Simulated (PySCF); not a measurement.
Gas-phase reaction: TeO2 + 6 F + 4 N → TeF6 + 2 N2O

Method: PySCF energies plus ideal-gas RRHO corrections (1 bar). † marks an energy on the PBE0/def2-TZVP geometry and frequencies. MP2 freezes the core. Open shells (unrestricted): F (multiplicity 2, electronic degeneracy 6), N (multiplicity 4); the rest are closed-shell singlets. Spin-orbit splitting is ignored; it lowers the true energy and changes the entropy of F. B3LYP is the form with VWN-RPA correlation. Te: scalar-relativistic def2 core potential, no spin-orbit coupling. MP2 isn't extrapolated to the basis-set limit; its ΔH°(298 K) is -3365.0 kJ in def2-SVP and -3582.7 kJ in def2-TZVPP. The harmonic model lacks anharmonicity and excited electronic states, which grow with temperature; levels with a mode under 35 cm⁻¹ are left out.

ΔH° and ΔS° at 298 K: B3LYP/def2-TZVP† -3495 kJ, -1073 J/K; HF/def2-TZVP† -1685 kJ, -1073 J/K; M06-2X/def2-TZVP† -3573 kJ, -1073 J/K; MP2/def2-TZVPP† -3583 kJ, -1073 J/K; PBE/def2-TZVP† -3850 kJ, -1073 J/K; PBE0/def2-SVP† -3484 kJ, -1073 J/K.

Q: With the heat capacities included, give log10 K (1 bar) at 800, 1400, 1600, 1800, 2500 K from B3LYP/def2-TZVP†, HF/def2-TZVP†, M06-2X/def2-TZVP†, MP2/def2-TZVPP†, PBE/def2-TZVP†, PBE0/def2-SVP†.

A: 
```tsv
T (K)	B3LYP/def2-TZVP†	HF/def2-TZVP†	M06-2X/def2-TZVP†	MP2/def2-TZVPP†	PBE/def2-TZVP†	PBE0/def2-SVP†
800	171.4	53.3	176.5	177.1	194.6	170.7
1400	73.2	5.7	76.1	76.5	86.4	72.8
1600	56.8	-2.2	59.4	59.7	68.4	56.5
1800	44.1	-8.4	46.4	46.7	54.4	43.8
2500	15.7	-22.2	17.3	17.5	23.1	15.4
```
